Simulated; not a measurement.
# C on Al(100): change of the work function

Wanted: Δφ(θ) for C/Al(100), starting from the hollow site.

Program: an electronic-structure code. Level of theory: plane-wave DFT, LDA, built-in PAW. Results are calculated unless marked as measured.

## (1) The starting structure

The cell holds 4 atoms: 4 Al. Cell: a = 2.864 Å, b = 2.864 Å, c = 24.075 Å, α = 90.0°, β = 90.0°, γ = 90.0°. Vacuum lies along c.

## (2) The clean slab

The bare slab comes first, as the zero from which every change is counted. The two lowest layers are held at bulk places and the upper ones relax. The dipole correction removes the false field that a one-sided slab makes across the periodic vacuum, so each face gets a flat vacuum level of its own.

input.yaml

```yaml
crystal:
  lattice:
    - [2.8637824638, 0.0, 0.0]
    - [0.0, 2.8637824638, 0.0]
    - [0.0, 0.0, 24.075]
  atoms:
    - { symbol: Al, position: [0.5, 0.5, 0.3738317757] }
    - { symbol: Al, position: [0.0, 0.0, 0.4579439252] }
    - { symbol: Al, position: [0.5, 0.5, 0.5420560748] }
    - { symbol: Al, position: [0.0, 0.0, 0.6261682243] }
kpoints:
  mp_grid: { grid: [10, 10, 1] }
hamiltonian:
  xc: lda
scf:
  occupations: { method: fermi_dirac, width: 0.1 }
  convergence: { dr2_threshold: 1.0e-08 }
efield:
  axis: 3
  dipole_correction: true
  ramp_position: 0.97
  ramp_width: 0.06
relax:
  f_tol: 0.02
  max_steps: 60
  constraints: [{ sites: [0, 1] }]
output:
  write_potential: true
  write_density: true
  volumetric_format: npy
```

The run is started by

```bash
$ dft run input.yaml --threads 4 --pin off --max-ram 6144MiB --backend cpu --events-out ev --progress --plain --runs-dir out
```

Numbers of over 12 decimals in the logs are rounded to 6 here.

The program printed:

```text
Engine: dft, aarch64-unknown-linux-gnu
Pseudopotentials: kind: paw
Pseudopotential: Al, paw, valence charge 3, recommended cutoff 420 eV (normal), Al.paw
Functional definition: SPW92
  exchange = slater_x
  correlation = pw_c
Crystal: 4 atoms, lattice volume = 197.445 Å³
Basis set: ecut = 420 eV, 3877 PW (Γ)
Bands: 10, of which v1, the nominal top of the filled ones, is band 6 counted from 1 (5 counted from 0)
Symmetry: 8 space group operations
k-points: 21 of 100
Non-local potential: Al, projectors of the file, l = 0: 2, l = 1: 2, l = 2: 1
PAW form: soft (Blöchl's): semilocal exchange-correlation on the pseudo side does not see the compensation charge
PAW frozen core: Al, regenerated for the run's functional, and the local potential with it (the file was generated under x = pbe(κ = 0.804, μ = 0.219515), c = pbe(β = 0.066725))
PAW one-centre angular grid: Al, 110 points (default); XC on 64 Gauss nodes
Initial density: superposition of atomic densities (neutral atoms: chi_scale 0, normalization atom), corrected by the library's trained network
Initial wavefunctions: pseudopotential atomic-orbital guess
Functional: x = slater, c = lda
SCF iter   1: F=—  HF=-2050.324683 eV  |F-HF|=—  |Δ(HF+E_count)|=         —  Δρ=2.12e-3  dr2=1.22e-2  ethr=1.77e-3  p=0.000 e·Å  D=4.85e-14 V/Å  ΔV_dip=-0.00 eV  dr2_dipole=1.69e-8  V_vac-E_F(+/−)=4.39/4.39 eV  ⟨swp⟩=8.0  Hψ=1861  notcnv=0
efield: sawtooth ramp at fractional position 0.9700 (set: `efield.ramp_position`, or a place that a band, a saddle search or an elastic batch's reference lends), width 0.0600; the density the first Hamiltonian is built on has a dipole p = 0.000 e·Å; the dipole correction subtracts the counter field D = 4.85e-14 V/Å, which shifts the + side's vacuum level by -0.00 eV against the − side's; the planar-averaged density in the ramp window peaks in size at 7.4e-6 e/Å³
preconditioner: auto → LDOS  [metal: Δε(μ)=0.079 eV  Ē_g=6.190 eV  σ=0.100 eV  W_gap=0.19  n_scr=12 (ndim 8)  ℏωp=9.2 eV  f_vac=0.539  D(μ)=2.29/eV (n_scr^D=10)  β→1.0]
SCF iter   2: F=—  HF=-2050.321383 eV  |F-HF|=—  |Δ(HF+E_count)|=   3.30e-3  Δρ=5.23e-4  dr2=6.59e-4  ethr=1.01e-4  p=0.000 e·Å  D=2.45e-5 V/Å  ΔV_dip=-0.00 eV  dr2_dipole=2.43e-8  V_vac-E_F(+/−)=4.50/4.50 eV  ⟨swp⟩=2.4  Hψ=517  notcnv=0
SCF iter   3: F=—  HF=-2050.321613 eV  |F-HF|=—  |Δ(HF+E_count)|=   2.31e-4  Δρ=1.70e-4  dr2=2.01e-4  ethr=5.49e-6  p=0.000 e·Å  D=2.95e-6 V/Å  ΔV_dip=-0.00 eV  dr2_dipole=8.52e-10  V_vac-E_F(+/−)=4.51/4.51 eV  ⟨swp⟩=2.3  Hψ=357  notcnv=0
SCF iter   4: F=—  HF=-2050.321595 eV  |F-HF|=—  |Δ(HF+E_count)|=   1.85e-5  Δρ=4.08e-5  dr2=8.43e-6  ethr=1.68e-6  p=0.000 e·Å  D=2.48e-7 V/Å  ΔV_dip=-0.00 eV  dr2_dipole=1.17e-10  V_vac-E_F(+/−)=4.50/4.50 eV  ⟨swp⟩=2.1  Hψ=328  notcnv=0
SCF iter   5: F=—  HF=-2050.321595 eV  |F-HF|=—  |Δ(HF+E_count)|=   1.17e-7  Δρ=9.42e-6  dr2=5.25e-7  ethr=7.03e-8  p=-0.000 e·Å  D=-1.20e-7 V/Å  ΔV_dip=0.00 eV  dr2_dipole=3.53e-12  V_vac-E_F(+/−)=4.50/4.50 eV  ⟨swp⟩=2.5  Hψ=345  notcnv=0
SCF iter   6: F=-2050.321595 eV  HF=-2050.321595 eV  |F-HF|=1.12e-8  |Δ(HF+E_count)|=   9.59e-8  Δρ=1.70e-6  dr2=9.93e-9  ethr=8.33e-11  p=-0.000 e·Å  D=-1.73e-7 V/Å  ΔV_dip=0.00 eV  dr2_dipole=6.26e-15  V_vac-E_F(+/−)=4.50/4.50 eV  ⟨swp⟩=8.7  Hψ=1663  notcnv=0
SCF 1 converged in 6 iterations: F = -2050.321595 eV  dr2 = 9.93e-9
  greatest PAW one-centre occupation: 0.488 electrons in one spin orbital (limit 2), on the Al atom at site 3 (counted from 0), in its partial waves of l = 0
relax step   1: F+E_penalty+E_count = -2050.32159524 eV  Δ(F+E_penalty+E_count) = +0.000e0 eV  max|allowed force component| = 1.003e-1 eV/Å  Δτ_max = 0.0000 Å  (6 SCF iters, accepted)
Initial density: handed on by an earlier stage of this run
Initial wavefunctions: those handed on with the density
iter 1 solved again at ethr=1.45e-4 eV; its pass at ethr=3.10e-3 eV (dr2=1.74e-2 eV) is discarded
SCF iter   1: F=—  HF=-2050.325700 eV  |F-HF|=—  |Δ(HF+E_count)|=         —  Δρ=9.12e-4  dr2=1.74e-2  ethr=1.45e-4  p=-0.000 e·Å  D=-1.75e-7 V/Å  ΔV_dip=0.00 eV  dr2_dipole=2.37e-3  V_vac-E_F(+/−)=4.49/4.49 eV  ⟨swp⟩=1.4  Hψ=1287  notcnv=0
efield: sawtooth ramp at fractional position 0.9700 (set: `efield.ramp_position`, or a place that a band, a saddle search or an elastic batch's reference lends), width 0.0600; the density the first Hamiltonian is built on has a dipole p = -0.000 e·Å; the dipole correction subtracts the counter field D = -1.75e-7 V/Å, which shifts the + side's vacuum level by +0.00 eV against the − side's; the planar-averaged density in the ramp window peaks in size at 9.6e-8 e/Å³
preconditioner: auto → LDOS  [metal: Δε(μ)=0.132 eV  Ē_g=6.150 eV  σ=0.100 eV  W_gap=0.29  n_scr=12 (ndim 8)  ℏωp=9.2 eV  f_vac=0.534  D(μ)=2.19/eV (n_scr^D=10)  β→1.0]
SCF iter   2: F=—  HF=-2050.323844 eV  |F-HF|=—  |Δ(HF+E_count)|=   1.86e-3  Δρ=2.67e-4  dr2=1.47e-3  ethr=1.45e-4  p=-0.000 e·Å  D=-1.16e-4 V/Å  ΔV_dip=0.00 eV  dr2_dipole=3.85e-4  V_vac-E_F(+/−)=4.50/4.49 eV  ⟨swp⟩=2.0  Hψ=274  notcnv=0
SCF iter   3: F=—  HF=-2050.323789 eV  |F-HF|=—  |Δ(HF+E_count)|=   5.48e-5  Δρ=8.39e-5  dr2=4.08e-5  ethr=1.22e-5  p=0.000 e·Å  D=8.46e-6 V/Å  ΔV_dip=-0.00 eV  dr2_dipole=5.66e-6  V_vac-E_F(+/−)=4.49/4.49 eV  ⟨swp⟩=1.9  Hψ=299  notcnv=0
SCF iter   4: F=—  HF=-2050.323800 eV  |F-HF|=—  |Δ(HF+E_count)|=   1.13e-5  Δρ=2.28e-5  dr2=5.05e-6  ethr=3.40e-7  p=-0.000 e·Å  D=-1.34e-5 V/Å  ΔV_dip=0.00 eV  dr2_dipole=2.13e-7  V_vac-E_F(+/−)=4.49/4.49 eV  ⟨swp⟩=2.5  Hψ=355  notcnv=0
SCF iter   5: F=—  HF=-2050.323800 eV  |F-HF|=—  |Δ(HF+E_count)|=   1.89e-8  Δρ=5.22e-6  dr2=6.76e-7  ethr=4.21e-8  p=0.000 e·Å  D=2.14e-5 V/Å  ΔV_dip=-0.00 eV  dr2_dipole=9.45e-8  V_vac-E_F(+/−)=4.49/4.49 eV  ⟨swp⟩=2.2  Hψ=331  notcnv=0
SCF iter   6: F=—  HF=-2050.323800 eV  |F-HF|=—  |Δ(HF+E_count)|=   4.88e-8  Δρ=1.32e-6  dr2=3.14e-8  ethr=5.63e-9  p=0.000 e·Å  D=3.44e-5 V/Å  ΔV_dip=-0.00 eV  dr2_dipole=1.16e-8  V_vac-E_F(+/−)=4.49/4.49 eV  ⟨swp⟩=1.8  Hψ=265  notcnv=0
SCF iter   7: F=-2050.323800 eV  HF=-2050.323800 eV  |F-HF|=3.09e-10  |Δ(HF+E_count)|=   9.82e-9  Δρ=2.52e-7  dr2=5.10e-10  ethr=8.33e-11  p=0.000 e·Å  D=3.60e-5 V/Å  ΔV_dip=-0.00 eV  dr2_dipole=9.18e-11  V_vac-E_F(+/−)=4.49/4.49 eV  ⟨swp⟩=9.1  Hψ=1390  notcnv=0
SCF 2 converged in 7 iterations: F = -2050.323800 eV  dr2 = 5.10e-10
relax step   2: F+E_penalty+E_count = -2050.32380040 eV  Δ(F+E_penalty+E_count) = -2.205e-3 eV  max|allowed force component| = 2.091e-2 eV/Å  Δτ_max = 0.0554 Å  (7 SCF iters, accepted)
SCF iter   1: F=—  HF=-2050.324053 eV  |F-HF|=—  |Δ(HF+E_count)|=         —  Δρ=2.04e-4  dr2=8.54e-4  ethr=7.91e-5  p=0.000 e·Å  D=3.60e-5 V/Å  ΔV_dip=-0.00 eV  dr2_dipole=1.26e-4  V_vac-E_F(+/−)=4.49/4.49 eV  ⟨swp⟩=2.1  Hψ=747  notcnv=0
efield: sawtooth ramp at fractional position 0.9700 (set: `efield.ramp_position`, or a place that a band, a saddle search or an elastic batch's reference lends), width 0.0600; the density the first Hamiltonian is built on has a dipole p = 0.000 e·Å; the dipole correction subtracts the counter field D = 3.60e-5 V/Å, which shifts the + side's vacuum level by -0.00 eV against the − side's; the planar-averaged density in the ramp window peaks in size at 2.0e-7 e/Å³
preconditioner: auto → LDOS  [metal: Δε(μ)=0.064 eV  Ē_g=6.165 eV  σ=0.100 eV  W_gap=0.16  n_scr=12 (ndim 8)  ℏωp=9.2 eV  f_vac=0.535  D(μ)=2.24/eV (n_scr^D=10)  β→1.0]
SCF iter   2: F=—  HF=-2050.323957 eV  |F-HF|=—  |Δ(HF+E_count)|=   9.60e-5  Δρ=5.97e-5  dr2=6.58e-5  ethr=7.11e-6  p=0.000 e·Å  D=7.91e-5 V/Å  ΔV_dip=-0.00 eV  dr2_dipole=1.56e-5  V_vac-E_F(+/−)=4.49/4.49 eV  ⟨swp⟩=1.8  Hψ=427  notcnv=0
SCF iter   3: F=—  HF=-2050.323953 eV  |F-HF|=—  |Δ(HF+E_count)|=   3.85e-6  Δρ=1.91e-5  dr2=2.74e-6  ethr=5.48e-7  p=0.000 e·Å  D=2.41e-6 V/Å  ΔV_dip=-0.00 eV  dr2_dipole=2.95e-7  V_vac-E_F(+/−)=4.49/4.49 eV  ⟨swp⟩=1.8  Hψ=302  notcnv=0
SCF iter   4: F=—  HF=-2050.323956 eV  |F-HF|=—  |Δ(HF+E_count)|=   2.27e-6  Δρ=3.26e-6  dr2=9.01e-8  ethr=2.28e-8  p=0.000 e·Å  D=1.68e-5 V/Å  ΔV_dip=-0.00 eV  dr2_dipole=3.05e-9  V_vac-E_F(+/−)=4.49/4.49 eV  ⟨swp⟩=2.2  Hψ=340  notcnv=0
SCF iter   5: F=—  HF=-2050.323956 eV  |F-HF|=—  |Δ(HF+E_count)|=   1.95e-8  Δρ=8.09e-7  dr2=1.10e-8  ethr=8.33e-11  p=0.000 e·Å  D=1.50e-5 V/Å  ΔV_dip=-0.00 eV  dr2_dipole=1.80e-9  V_vac-E_F(+/−)=4.49/4.49 eV  ⟨swp⟩=10.0  Hψ=1493  notcnv=0
SCF iter   6: F=-2050.323956 eV  HF=-2050.323956 eV  |F-HF|=4.82e-10  |Δ(HF+E_count)|=   3.02e-9  Δρ=2.28e-7  dr2=7.66e-10  ethr=8.33e-11  p=0.000 e·Å  D=1.49e-5 V/Å  ΔV_dip=-0.00 eV  dr2_dipole=1.95e-10  V_vac-E_F(+/−)=4.49/4.49 eV  ⟨swp⟩=8.0  Hψ=1232  notcnv=0
SCF 3 converged in 6 iterations: F = -2050.323956 eV  dr2 = 7.66e-10
relax step   3: F+E_penalty+E_count = -2050.32395576 eV  Δ(F+E_penalty+E_count) = -1.554e-4 eV  max|allowed force component| = 2.590e-3 eV/Å  Δτ_max = 0.0135 Å  (6 SCF iters, accepted)
NSCF: frozen V_eff on 21 k-points
the search or the solves at the SCF's close seem to have found levels that the self-consistency loop had missed (the run counts 1). By its estimate they hold under 1e-12 electrons; where the run keeps them, the occupations were computed again with them
WARN: The output density's exchange-correlation potential varies sharply where the density is thin. Do not read a vacuum level from v_tot or v_xc, or from such a field of the output density. On a cell that repeats whose density bears no net charge and no dipole along the vacuum's axis use v_es (v_loc + v_h of the components); under efield.dipole_correction with no amplitude use v_es + v_field, which holds any externa [...]
SCF converged after 6 iterations
Free energy (F): -2050.323956 eV
Harris-Foulkes:  -2050.323956 eV  (|F-HF|=4.82e-10)
Internal energy: -2050.251518 eV  (E = F + TS)
E sigma→0 (E₀):  -2050.287737 eV
Entropy (-TS):   -0.072437 eV (-18.109 meV/atom)
Fermi energy:    -0.334433 eV
Dipole field:    D = 0.000034 V/Å  (p = 0.000037 e·Å, saw-weighted, corrected)
Work function:   Φ+ = 4.4898 eV   Φ− = 4.4906 eV
Levels:          The Fermi level and band energies are counted from a zero that moves with the ramp; work functions are not
--- Per-component energies (eV) ---
  E_band       = -52.449120
  E_kinetic    = 85.882058
  E_local      = -2744.695576  (includes V_loc(G=0)·N_el)
  E_nonlocal   = 44.398260
  E_hartree    = 1345.267582
  E_xc         = -154.038331
  E_vxc        = -112.894615  (∫ρ·V_xc dr)
  E_paw        = -1772.672843  (= ΣΔE_a)
  E_vpaw       = -15.674268  (= ΣTr[D̂ρ^β])
  E_aug_tail   = -0.000015  (compensation charges beyond the density's cutoff)
  E_efield     = 0.000000  (sawtooth field / dipole correction)
  E_vefield    = -0.000008  (∫n·V_field dr)
  E_ewald      = 1145.384481
  E_core_change = 0.222866  (= ΣΔE_core)
  E_smearing   = -0.072437  (= −TS)
  E_closure    = -0.000000  (closes the sum)
  Σ components = -2050.323956   (vs F -2050.323956, Δ=0.00e0)
--- Forces (eV/Å), atoms counted from 1 ---
  atom   1  Al    -0.00000000     0.00000000    -0.00428679
  atom   2  Al     0.00000000     0.00000000     0.00112368
  atom   3  Al    -0.00000000     0.00000000     0.00258954
  atom   4  Al     0.00000000     0.00000000     0.00052692
  max |Σ_I F_I| component: 4.67e-5 eV/Å
--- Band table (eV; the first three rows and the last of 21) ---
  k-point 0: bands = ["-10.8948", "-9.5510", "-7.3852", "-4.6116", "-2.2772", "1.0739", "3.1351", "4.1154", "4.3319", "5.3954"]
  k-point 1: bands = ["-10.7154", "-9.3730", "-7.2091", "-4.4364", "-2.1105", "1.2368", "2.8673", "3.3067", "4.0833", "4.2956"]
  k-point 2: bands = ["-10.1785", "-8.8404", "-6.6824", "-3.9131", "-1.6135", "0.1226", "1.3941", "1.7719", "3.4784", "3.8528"]
  k-point 20: bands = ["-2.7522", "-2.7522", "-1.5199", "-1.5199", "-1.4787", "-1.4776", "-0.0990", "-0.0981", "0.5185", "0.5185"]
--- Relaxed structure (3 steps of the walk, 3 accepted, 0 SCFs on fresh bases) ---
  F+E_penalty+E_count = -2050.32395576 eV   max|allowed force component| = 2.590e-3 eV/Å
  atoms:
    - { symbol: Al, position: [0.5, 0.5, 0.373832] }
    - { symbol: Al, position: [0.0, 0.0, 0.457944] }
    - { symbol: Al, position: [0.5, 0.5, 0.543747] }
    - { symbol: Al, position: [0, 0.0, 0.627910] }
```

Run time: 3.5 s. Hardware: 4 threads of Arm Neoverse V1, shared host; peak memory 0.36 GiB; 13 s of CPU time.

Step by step:

```
step  energy less that of the first step (eV)  largest force component (eV/Å)
   1                                   0.0000                          0.1003
   2                                  -0.0022                          0.0209
   3                                  -0.0024                          0.0026
```

The run keeps the 8 symmetry operations that it works with, so distortions that break them were not tested.

The atoms that moved most (Å):

```
atom     dx     dy     dz  length
 Al4  0.000  0.000  0.042   0.042
 Al3  0.000  0.000  0.041   0.041
```

The relaxed structure:

```cif
data_structure
_symmetry_space_group_name_H-M 'P 1'
_symmetry_Int_Tables_number 1
_cell_length_a 2.8638
_cell_length_b 2.8638
_cell_length_c 24.0750
_cell_angle_alpha 90.000
_cell_angle_beta 90.000
_cell_angle_gamma 90.000
_cell_volume 197.45
loop_
_atom_site_label
_atom_site_type_symbol
_atom_site_fract_x
_atom_site_fract_y
_atom_site_fract_z
_atom_site_occupancy
Al1 Al 0.50000 0.50000 0.37383 1
Al2 Al 0.00000 0.00000 0.45794 1
Al3 Al 0.50000 0.50000 0.54375 1
Al4 Al 0.00000 0.00000 0.62791 1
```

Numbers from this step:

* energy at zero smearing: -2050.2877 eV
* work function, upper face: 4.490 eV
* dipole along the normal: 3.69e-5 e·Å

Running mean over 2.025 Å of the planar mean; the ramp of the sawtooth is left out. Electron's electrostatic potential energy less the Fermi level against z:

```csv
z (Å),electron's electrostatic potential energy less the Fermi level (eV)
3,4.49
4,4.49
5,4.49
6,4.42
7,3.69
8,-0.374
9,-4.07
10,-4.50
11,-4.55
12,-4.43
13,-4.54
14,-4.51
15,-4.20
16,-0.947
17,3.42
18,4.40
19,4.48
20,4.49
21,4.49
```

The relaxation took 3 steps and lowered the energy by 0.0024 eV; the largest force on the free atoms ends at 0.0026 eV/Å.

The work function of the upper face is 4.49 eV.

(Part 1 of 4 ends here.)

[Logs are printed without paths, hosts, clocks, repeated set-up lines and the standing remarks that a program may print on its own settings, such as how far it seeks lower states.]

[Hosts, paths, dates, database ids (printed as entryN), source tags and the programs' standing remarks are cut or masked in the printed files.]

[Maps of the electrostatic potential energy from the program leave out the sawtooth potential of an applied field or a dipole correction, so their vacuum need not be flat; planar profiles and work functions include it.]
